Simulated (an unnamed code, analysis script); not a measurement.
Entries from a set of simulations; values are calculated unless marked as measured.

```json
{"subject": "Fixed-spin-moment curve of Ruthenium", "lattice_ang": [[2.7058, 0.0, 0.0], [-1.3529, 2.3433, 0.0], [0.0, 0.0, 4.2819]], "atoms": [["Ru", 0.3333, 0.6667, 0.25], ["Ru", 0.6667, 0.3333, 0.75]], "method": "PBE, PAW set soft_1; collinear runs at fixed total moment and in a field on the spins (and 4 further levels or steps)", "program": "unnamed code and analysis script 1", "settings_of_one_run": "cutoff 420 eV, 16×16×9 k-mesh, Fermi-Dirac occupations, smearing width 0.05 eV", "notes": "In doubt: the program’s search for lower states was switched off, so a lower magnetic state than those reached may exist.", "results": {"state_of_the_free_run": "non-magnetic", "net_moment_of_the_free_run": "0 μB", "energy_of_the_free_run_from_the_state_without_spin": "0 meV a cell", "lowest_of_the_fixed_moments_tried": "M = 0 μB, 0 meV", "dm_db_between_0_and_300_t": "0.101 μB a cell per 1000 T"}}
```

```json
{"subject": "Stoner picture of Cr", "lattice_ang": [[2.9689, 0.0, 0.0], [0.0, 2.9689, 0.0], [0.0, 0.0, 2.9689]], "atoms": [["Cr", 0.0, 0.0, 0.0], ["Cr", 0.5, 0.5, 0.5]], "method": "PBE, PAW set soft_1; collinear runs at fixed total moment and in a field on the spins (and 4 further levels or steps)", "program": "unnamed code and analysis script 1", "settings_of_one_run": "cutoff 420 eV, 13×13×13 k-mesh, Fermi-Dirac occupations, smearing width 0.1 eV", "notes": "In doubt: the program’s search for lower states was switched off, so a lower magnetic state than those reached may exist.", "results": {"state_of_the_free_run": "non-magnetic", "net_moment_of_the_free_run": "0 μB", "energy_of_the_free_run_from_the_state_without_spin": "0 meV a cell", "lowest_of_the_fixed_moments_tried": "M = 0 μB, 0 meV", "dm_db_between_0_and_300_t": "0.139 μB a cell per 1000 T"}}
```

```json
{"subject": "Stoner picture of Fe", "lattice_ang": [[-1.443, 1.443, 1.443], [1.443, -1.443, 1.443], [1.443, 1.443, -1.443]], "atoms": [["Fe", 0.0, 0.0, 0.0]], "method": "PBE, PAW set soft_1; collinear runs at fixed total moment and in a field on the spins (and 4 further levels or steps)", "program": "unnamed code and analysis script 1", "settings_of_one_run": "cutoff 420 eV, 19×19×19 k-mesh, Fermi-Dirac occupations, smearing width 0.05 eV", "notes": "The database entry behind the starting cell differs from later determinations by our own check (an axis about 0.7 % long against later determinations). I·N/2 = 3.1 is over 1, so the state without spin is unstable to a uniform moment. In doubt: the program’s search for lower states was switched off, so a lower magnetic state than those reached may exist.", "results": {"state_of_the_free_run": "ferromagnetic", "net_moment_of_the_free_run": "2.25 μB", "energy_of_the_free_run_from_the_state_without_spin": "-588 meV a cell", "lowest_of_the_fixed_moments_tried": "M = 2.279 μB, -588 meV", "dm_db_between_0_and_300_t": "0.0810 μB a cell per 1000 T"}}
```

Wall times in the study that this comes from, which may hold more runs than are used here (unnamed code, cutoff 420 eV), on shared hosts:

| run | level | formula | atoms | k-mesh | hardware | runs | wall time |
| --- | --- | --- | --- | --- | --- | --- | --- |
| SCF (altered settings) | PBE, spin-polarised | Fe | 1 | 1×1×1 | 2 threads of Intel Xeon at 2.50GHz (Skylake/Cascade Lake) | 1 | 1 s |
| SCF | PBE, spin-polarised | Fe | 1 | 16×16×16 | 2 threads of Intel Xeon at 2.50GHz (Skylake/Cascade Lake) | 1 | 9.8 s |
| SCF, from a saved state | PBE, spin-polarised | Fe | 1 | 19×19×19 | 2 threads of Intel Xeon at 2.50GHz (Skylake/Cascade Lake) | 1 | 9.9 s |
| SCF | PBE | Fe | 1 | 19×19×19 | 1 thread of Intel Xeon at 2.50GHz (Skylake/Cascade Lake) | 2 | 5.2 s each |
| SCF | PBE, spin-polarised | Fe | 1 | 19×19×19 | 1 thread of Intel Xeon at 2.50GHz (Skylake/Cascade Lake) | 13 | 9.6 to 16 s each |
| SCF | PBE, spin-polarised | Cr | 2 | 9×9×9 | 2 threads of Intel Xeon at 2.50GHz (Skylake/Cascade Lake) | 1 | 8.6 s |
| SCF | PBE, spin-polarised | Cr | 2 | 13×13×13 | 2 threads of Intel Xeon at 2.50GHz (Skylake/Cascade Lake) | 1 | 16 s |
| SCF | PBE | Cr | 2 | 13×13×13 | 1 thread of Intel Xeon at 2.50GHz (Skylake/Cascade Lake) | 2 | 6.1 to 6.2 s each |
| SCF | PBE, spin-polarised | Cr | 2 | 13×13×13 | 1 thread of Intel Xeon at 2.50GHz (Skylake/Cascade Lake) | 15 | 8.4 to 17 s each |
| SCF | PBE, spin-polarised | Ru | 2 | 14×14×8 | 2 threads of Intel Xeon at 2.50GHz (Skylake/Cascade Lake) | 1 | 18 s |
| SCF | PBE, spin-polarised | Ru | 2 | 16×16×9 | 2 threads of Intel Xeon at 2.50GHz (Skylake/Cascade Lake) | 1 | 22 s |
| SCF | PBE | Ru | 2 | 16×16×9 | 1 thread of Intel Xeon at 2.50GHz (Skylake/Cascade Lake) | 2 | 7.4 to 8.9 s each |
| SCF | PBE, spin-polarised | Ru | 2 | 16×16×9 | 1 thread of Intel Xeon at 2.50GHz (Skylake/Cascade Lake) | 13 | 15 to 28 s each |
| SCF (altered settings) | PBE, spin-polarised | Ru | 2 | 16×16×9 | 2 threads of Intel Xeon at 2.50GHz (Skylake/Cascade Lake) | 1 | 69 s |

Each time is that of one step. Some steps read the files of earlier runs, which need not all be listed here.

[Logs and program files are shortened in this print: banners, set-up blocks, solver, clock and traceback lines can be left out without a mark of their own.]

[Logs are printed without paths, hosts, clocks, repeated set-up lines and the standing remarks that a program may print on its own settings, such as how far it seeks lower states.]

[Hosts, paths, dates, database ids (printed as entryN), source tags and the programs' standing remarks are cut or masked in the printed files.]
